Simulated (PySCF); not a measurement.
Gas-phase reaction: Si2H5 + 3 SiHF = 3 SiH2F + 2 SiH

Energies from PySCF, thermal terms from the rigid-rotor harmonic-oscillator model, ideal gas at 1 bar. † marks an energy on the PBE0/def2-TZVP geometry and frequencies. MP2 and CCSD(T) freeze the core. Open shells (unrestricted): Si2H5 (multiplicity 2), SiH2F (multiplicity 2), SiH (multiplicity 2); the rest are closed-shell singlets. Spin-orbit splitting is ignored; it lowers the true energy and changes the entropy of SiH. Si2H5, SiHF, SiH2F: computed as isolated molecules; such fragments, hydroxides, amides, oligomers or adducts are transient or little studied in the gas. MP2 isn't extrapolated to the basis-set limit. CCSD(T) isn't extrapolated to the basis-set limit. Warning, large T1 diagnostic: SiH (CCSD(T)/def2-TZVPP†).

```
level                ΔH°(298 K), kJ
-------------------  --------------
CCSD(T)/def2-SVP†                 …
CCSD(T)/def2-TZVPP†               …
MP2/def2-SVP†                   392
PBE/def2-TZVP†                  418
PBE0/def2-QZVP†                 398
r2SCAN/def2-TZVP†               379
LDA/def2-TZVP†                    …
ωB97M-V/def2-TZVP†                …
```

### Question
What belongs in the gaps?

### Answer

- CCSD(T)/def2-SVP†, ΔH°(298 K), kJ: 411
- CCSD(T)/def2-TZVPP†, ΔH°(298 K), kJ: 421
- LDA/def2-TZVP†, ΔH°(298 K), kJ: 486
- ωB97M-V/def2-TZVP†, ΔH°(298 K), kJ: 463
